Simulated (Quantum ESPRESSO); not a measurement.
Worked example: self-consistent single point of CdS (P6_3mc, 8 atoms in the cell) in Quantum ESPRESSO

Method: PBE, GBRV 1.5 ultrasoft (PBE) pseudopotentials (plane waves; Quantum ESPRESSO).

This input was run:

```fortran
&CONTROL
    calculation = 'scf'
    prefix = 'scf'
    outdir = './out'
    pseudo_dir = './'
    verbosity = 'high'
    tprnfor = .true.
    tstress = .true.
/
&SYSTEM
    ibrav = 0
    nat = 8
    ntyp = 2
    ecutwfc = 40
    ecutrho = 200
    occupations = 'smearing'
    smearing = 'gauss'
    degauss = 0.0073499
/
&ELECTRONS
    conv_thr = 1.0d-9
    mixing_beta = 0.4
/
ATOMIC_SPECIES
Cd   112.4140  cd_pbe_v1.uspp.F.UPF
S     32.0600  s_pbe_v1.4.uspp.F.UPF
ATOMIC_POSITIONS {angstrom}
Cd    0.0000000000    0.0000000000    0.0000000000
Cd    0.0000000000    0.0000000000    6.8456790000
Cd    2.0910859437    1.2072890325   10.2709829444
Cd    0.0000000000    2.4145780650    3.4253039444
S     0.0000000000    0.0000000000   11.1195733133
S     0.0000000000    0.0000000000    4.2738943133
S     2.0910859437    1.2072890325    7.7122050478
S     0.0000000000    2.4145780650    0.8665260478
K_POINTS {automatic}
6 6 2  0 0 0
CELL_PARAMETERS {angstrom}
   4.1821718874     0.0000000000     0.0000000000
  -2.0910859437     3.6218670975     0.0000000000
   0.0000000000     0.0000000000    13.6913580000
```

Output (repeated stretches shortened):

```
     Message from routine setup:
     using ibrav=0 with symmetry is DISCOURAGED, use correct ibrav instead
     G-vector sticks info
     --------------------
     sticks:   dense  smooth     PW     G-vecs:    dense   smooth      PW
     Sum         859     685    199                66807    47685    7611

     bravais-lattice index     =            0
     lattice parameter (alat)  =       7.9032  a.u.
     unit-cell volume          =    1399.5149 (a.u.)^3
     number of atoms/cell      =            8
     number of atomic types    =            2
     number of electrons       =        72.00
     number of Kohn-Sham states=           43
     kinetic-energy cutoff     =      40.0000  Ry
     charge density cutoff     =     200.0000  Ry
     scf convergence threshold =      1.0E-09
     mixing beta               =       0.4000
     number of iterations used =            8  plain     mixing
     Exchange-correlation=  SLA  PW   PBX  PBC
                           (   1   4   3   4   0   0   0)

     crystal axes: (cart. coord. in units of alat)
               a(1) = (   1.000000   0.000000   0.000000 )
               a(2) = (  -0.500000   0.866025   0.000000 )
               a(3) = (   0.000000   0.000000   3.273743 )

     reciprocal axes: (cart. coord. in units 2 pi/alat)
               b(1) = (  1.000000  0.577350 -0.000000 )
               b(2) = (  0.000000  1.154701  0.000000 )
               b(3) = (  0.000000 -0.000000  0.305461 )

     ./cd_pbe_v1.uspp.F.UPF
     Pseudo is Ultrasoft + core correction, Zval = 12.0
     Using radial grid of  889 points,  6 beta functions with:
     Q(r) pseudized with  6 coefficients,  rinner =    1.000   1.000   1.000
                                                       1.000   1.000

     ./s_pbe_v1.4.uspp.F.UPF
     Pseudo is Ultrasoft + core correction, Zval =  6.0
     Using radial grid of  907 points,  6 beta functions with:
   [... lines left out ...]
         2        Cd     tau(   2) = (  0.0000000  0.0000000  0.5000000  )
         3        Cd     tau(   3) = (  0.6666667  0.3333333  0.7501800  )
         4        Cd     tau(   4) = (  0.3333333  0.6666667  0.2501800  )
         5        S      tau(   5) = (  0.0000000  0.0000000  0.8121600  )
         6        S      tau(   6) = (  0.0000000  0.0000000  0.3121600  )
         7        S      tau(   7) = (  0.6666667  0.3333333  0.5632900  )
         8        S      tau(   8) = (  0.3333333  0.6666667  0.0632900  )

     number of k points=    14  Gaussian smearing, width (Ry)=  0.0073
                       cart. coord. in units 2pi/alat
        k(    1) = (   0.0000000   0.0000000   0.0000000), wk =   0.0277778
        k(    2) = (   0.0000000   0.0000000  -0.1527304), wk =   0.0277778
        k(    3) = (   0.0000000   0.1924501   0.0000000), wk =   0.1666667
   [... 11 lines left out ...]

     Dense  grid:    66807 G-vectors     FFT dimensions: (  36,  36, 120)

     Smooth grid:    47685 G-vectors     FFT dimensions: (  32,  32, 108)

     Initial potential from superposition of free atoms

     starting charge      69.9997, renormalised to      72.0000

     negative rho (up, down):  8.938E-02 0.000E+00
     Self-consistent Calculation

     iteration #  1     ecut=    40.00 Ry     beta= 0.40
     Davidson diagonalization with overlap

---- Real-time Memory Report at c_bands before calling an iterative solver
           258 MiB given to the printing process from OS
           115 MiB allocation reported by mallinfo(arena+hblkhd)
------------------
     ethr =  1.00E-02,  avg # of iterations =  3.0

     Threshold (ethr) on eigenvalues was too large:
     Diagonalizing with lowered threshold

     Davidson diagonalization with overlap

---- Real-time Memory Report at c_bands before calling an iterative solver
           333 MiB given to the printing process from OS
           130 MiB allocation reported by mallinfo(arena+hblkhd)
------------------
     ethr =  6.01E-04,  avg # of iterations =  2.0

     negative rho (up, down):  8.749E-02 0.000E+00

     total energy              =    -555.57085243 Ry
     estimated scf accuracy    <       0.44127235 Ry

     iteration #  2     ecut=    40.00 Ry     beta= 0.40
     Davidson diagonalization with overlap

   [... lines left out ...]
     estimated scf accuracy    <       0.00695700 Ry

   [... 4 blocks of this kind left out ...]

     iteration #  8     ecut=    40.00 Ry     beta= 0.40
     Davidson diagonalization with overlap

---- Real-time Memory Report at c_bands before calling an iterative solver
           342 MiB given to the printing process from OS
           148 MiB allocation reported by mallinfo(arena+hblkhd)
------------------
     ethr =  1.44E-09,  avg # of iterations =  4.2

     negative rho (up, down):  8.921E-02 0.000E+00

     total energy              =    -555.66641650 Ry
     estimated scf accuracy    <       0.00000057 Ry

     iteration #  9     ecut=    40.00 Ry     beta= 0.40
     Davidson diagonalization with overlap

---- Real-time Memory Report at c_bands before calling an iterative solver
           342 MiB given to the printing process from OS
           150 MiB allocation reported by mallinfo(arena+hblkhd)
------------------
     ethr =  7.86E-10,  avg # of iterations =  2.0

     negative rho (up, down):  8.922E-02 0.000E+00
     End of self-consistent calculation

          k = 0.0000 0.0000 0.0000 (  5927 PWs)   bands (ev):

    -7.0563  -6.8709  -6.8451  -6.6618  -2.4829  -2.4770  -2.4770  -2.4433
    -2.4433  -2.4130  -2.4130  -2.3850  -2.3850  -2.2624  -2.2575  -2.0783
    -2.0783  -2.0710  -2.0710  -2.0399  -2.0399  -2.0230  -2.0230  -1.7191
     0.9075   2.6661   2.6729   4.3810   4.3810   4.7065   4.7065   4.7270
     4.7270   5.0474   5.0837   5.0837   6.1313   7.7076   7.8622   7.9235
    11.1150  11.3314  11.5647

     occupation numbers
     1.0000   1.0000   1.0000   1.0000   1.0000   1.0000   1.0000   1.0000
     1.0000   1.0000   1.0000   1.0000   1.0000   1.0000   1.0000   1.0000
     1.0000   1.0000   1.0000   1.0000   1.0000   1.0000   1.0000   1.0000
     1.0000   1.0000   1.0000   1.0000   1.0000   1.0000   1.0000   1.0000
     1.0000   1.0000   1.0000   1.0000   0.0000   0.0000   0.0000   0.0000
     0.0000   0.0000   0.0000

          k = 0.0000 0.0000-0.1527 (  5896 PWs)   bands (ev):

    -6.9986  -6.9986  -6.7185  -6.7185  -2.4637  -2.4637  -2.4637  -2.4637
    -2.4346  -2.4346  -2.3955  -2.3955  -2.3955  -2.3955  -2.0747  -2.0747
    -2.0747  -2.0747  -2.0312  -2.0312  -2.0312  -2.0312  -1.9416  -1.9416
     1.4586   1.4586   4.0541   4.0541   4.4767   4.4767   4.4767   4.4767
     4.9723   4.9723   4.9723   4.9723   6.9919   6.9919   7.9442   7.9442
    11.3103  11.3104  11.9651

     occupation numbers
     1.0000   1.0000   1.0000   1.0000   1.0000   1.0000   1.0000   1.0000
     1.0000   1.0000   1.0000   1.0000   1.0000   1.0000   1.0000   1.0000
     1.0000   1.0000   1.0000   1.0000   1.0000   1.0000   1.0000   1.0000
     1.0000   1.0000   1.0000   1.0000   1.0000   1.0000   1.0000   1.0000
     1.0000   1.0000   1.0000   1.0000   0.0000   0.0000   0.0000   0.0000
     0.0000   0.0000   0.0000

   [... 12 blocks of this kind left out ...]

     the Fermi energy is     5.5748 ev

!    total energy              =    -555.66641666 Ry
     estimated scf accuracy    <          8.0E-10 Ry
     smearing contrib. (-TS)   =      -0.00000000 Ry
     internal energy E=F+TS    =    -555.66641666 Ry

   [... lines left out ...]
     hartree contribution      =     133.56892566 Ry
     xc contribution           =    -191.37392340 Ry
     ewald contribution        =    -336.21270704 Ry

     convergence has been achieved in   9 iterations

     negative rho (up, down):  8.922E-02 0.000E+00

     Forces acting on atoms (cartesian axes, Ry/au):

     atom    1 type  1   force =     0.00000000   -0.00000000    0.00015841
     atom    2 type  1   force =     0.00000000    0.00000000    0.00015841
     atom    3 type  1   force =     0.00000000   -0.00000000    0.00014391
     atom    4 type  1   force =     0.00000000    0.00000000    0.00014391
     atom    5 type  2   force =     0.00000000    0.00000000    0.00292052
     atom    6 type  2   force =    -0.00000000   -0.00000000    0.00292052
     atom    7 type  2   force =     0.00000000   -0.00000000   -0.00322283
     atom    8 type  2   force =     0.00000000   -0.00000000   -0.00322283

     Total force =     0.006158     Total SCF correction =     0.000061

     negative rho (up, down):  8.922E-02 0.000E+00
          total   stress  (Ry/bohr**3)                   (kbar)     P=        2.87
   0.00002357   0.00000000   0.00000000            3.47        0.00        0.00
   0.00000000   0.00002357   0.00000000            0.00        3.47        0.00
   0.00000000   0.00000000   0.00001136            0.00        0.00        1.67

   JOB DONE.
```

The run converged in 9 iterations.

The starting cell was generated: these elements placed on a structure prototype, without a prior relaxation; it need not be a known phase or ordering of this composition. Its lattice was rescaled by a random factor within 2.5 % of one.

Cost on one core of a shared machine: roughly 2 min.
